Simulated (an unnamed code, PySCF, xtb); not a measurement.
Isomers of C2H6O2Si: 1 is O=C(O)C[SiH3], 2 is COC(=O)[SiH3]; one conformer of each (the lowest of an xTB search), B3LYP-D3(BJ)/def2-TZVP minima.
Isomer 1 (charge 0, multiplicity 1):
```xyz
11

O     -1.68545    -0.30089     1.41136
C     -1.23883    -0.20287     0.29745
O     -1.86768     0.50324    -0.67631
C      0.05358    -0.78037    -0.17968
Si     1.50253     0.43004     0.02647
H     -2.67312     0.87017    -0.27946
H      0.27259    -1.67025     0.40960
H     -0.01259    -1.04755    -1.23492
H      2.73632    -0.25166    -0.42621
H      1.27480     1.63761    -0.79648
H      1.63786     0.81251     1.44817
```
Isomer 2 (charge 0, multiplicity 1):
```xyz
11

C     -2.02729     0.01086    -0.42193
O     -0.64004     0.37060    -0.57983
C      0.23586    -0.29513     0.20070
O     -0.09075    -1.14481     0.99245
Si     2.06529     0.23415    -0.06288
H     -2.57226     0.63888    -1.12037
H     -2.17311    -1.04311    -0.65457
H     -2.35204     0.19783     0.60073
H      2.80557    -0.97494    -0.47938
H      2.56604     0.71114     1.24288
H      2.18273     1.29454    -1.08485
```

No zero-point or thermal terms.

Cores are frozen in the correlated methods. Rows in 6-31G* carry no dispersion term and start afresh at each structure (6-31G* with six Cartesian d functions). MP2/6-31G* freezes PySCF's default core.

Programs: unnamed code (Gaussian orbitals); PySCF for 6-31G* rows, the dispersion terms; xtb for the GFN methods. Values without a source in brackets are computed.

```csv
level,electronic energy of isomer 2 less that of isomer 1 (kJ/mol)
GFN2-xTB,47.1
PBE-D3(BJ)/def2-TZVPP,___
BLYP/def2-TZVPP,66.3
PBE0-D3(BJ)/def2-TZVPP,88.4
PBE0-D4/def2-TZVPP,87.7
BHLYP-D4/def2-TZVPP,83.7
wB97X-V/def2-TZVPP,82.1
MP2/6-31G*,66.5
CCSD/cc-pV(D+d)Z,82.0
```

Question: Some entries are withheld; supply them.

Answer: 
- PBE-D3(BJ)/def2-TZVPP, electronic energy of isomer 2 less that of isomer 1 (kJ/mol): 79.6

The unnamed code is a program for electronic structure.
